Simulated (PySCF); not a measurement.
Computed IR spectrum (relative IR intensity) of a molecule C3H4O2Si. Coordinates come from a PBE0-D3(BJ)/def2-SVP optimisation. Other conformers were not sampled. These are PBE0-D3(BJ)/def2-SVP (PySCF 2.14.0) values and carry that method's errors. Frequencies are harmonic and unscaled.

Lines under 2 % of the strongest are left out, and lines within 2 cm⁻¹ are merged.

ν (cm⁻¹): 512 (w), 611 (vw), 672 (w), 710 (w), 739 (vw), 849 (m), 882 (m), 963 (m), 975 (m), 1064 (m), 1239 (m), 1321 (w), 1648 (vw), 1916 (vs), 2272 (s) (against the strongest line: vs over 80 %, s over 45 %, m over 15 %, w over 4 %, vw less)

Which molecule gave these data?
(A) C=C1OC(=O)[SiH2]1
(B) C=C1O[SiH2]C1=O
(C) C#C[SiH2]C(=O)O
(D) O=C1C=C[SiH2]O1

D, O=C1C=C[SiH2]O1
